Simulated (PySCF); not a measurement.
AlCl₂, SMILES [Cl][Al+][Cl], charge +1.

Geometry optimised at ωB97X-D3(BJ)/def2-TZVP. The spin state was assumed, not searched. The isomer is the one that the SMILES or the coordinates give; other isomers of the formula were not compared.

Two levels are set side by side: TDDFT-PBE/def2-SVPD (PySCF) and TDDFT-PBE0/def2-SVPD (PySCF). Vertical, same geometry. The lowest singlet is HOMO−1→LUMO 100 % with PBE and HOMO−1→LUMO 100 % with the other functional; states are paired by order. Differences are taken from unrounded values.

```json
[
 {"quantity": "lowest singlet excitation (eV)", "TDDFT-PBE": "5.08"},
 {"quantity": "lowest triplet excitation (TDA) (eV)", "TDDFT-PBE": "4.79"}
]
```

Problem. These are the TDDFT-PBE values. What does TDDFT-PBE0 give? (Estimate from the structure and the level; the computed values follow.)

Solution. 
| quantity | TDDFT-PBE0 | TDDFT-PBE minus TDDFT-PBE0 |
|---|---|---|
| lowest singlet excitation (eV) | 5.65 | -0.57 |
| lowest triplet excitation (TDA) (eV) | 5.33 | -0.54 |

A lower first singlet is the usual sign of a functional without exact exchange. Differences between two approximate levels are no errors against the true value.

Rough cost on one machine, each run with all the roots and properties that it gave: TDDFT-PBE0 against TDDFT-PBE about 2 times.
